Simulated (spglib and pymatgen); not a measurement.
TaFe₂ structure problem

This cell was written in a non-standard basis with a shifted origin.

```
TaFe2
1.0
    7.32475     0.59307    -2.91439
    8.72716     2.96729     1.09341
   -5.60517    -3.06957     6.73227
Fe Ta
8 4
Direct
  0.40759   0.73815   0.79711
  0.39963   0.07679   0.62779
  0.90759   0.07679   0.13575
  0.41555   0.56883   0.13575
  0.15759   0.90747   0.96643
  0.89963   0.24611   0.79711
  0.91555   0.73815   0.30507
  0.65759   0.90747   0.96643
  0.71526   0.57414   0.63309
  0.21526   0.24080   0.29976
  0.59992   0.24080   0.29976
  0.09992   0.57414   0.63309
```

Q: Reduce this cell to its standard setting and name the space group.

A: Hexagonal, point group 6/mmm, Pearson symbol hP12; the primitive cell holds 12 atoms. Sites, in one of the equivalent choices of origin:

Space group P6₃/mmc (No. 194); a = b = 4.8648 Å, c = 7.9055 Å, α = β = 90.00°, γ = 120.00°

```json
[
 {"atom": "Ta", "site": "4f", "symmetry": "3m.", "x": "0.6667", "y": "0.3333", "z": "0.0577"},
 {"atom": "Fe", "site": "6h", "symmetry": "mm2", "x": "0.1693", "y": "0.3386", "z": "0.2500"},
 {"atom": "Fe", "site": "2a", "symmetry": "-3m.", "x": "0.0000", "y": "0.0000", "z": "0.0000"}
]
```

Structure: Materials Project mp-568077, relaxed with DFT. Analysis: spglib and pymatgen, 0.01 Å.
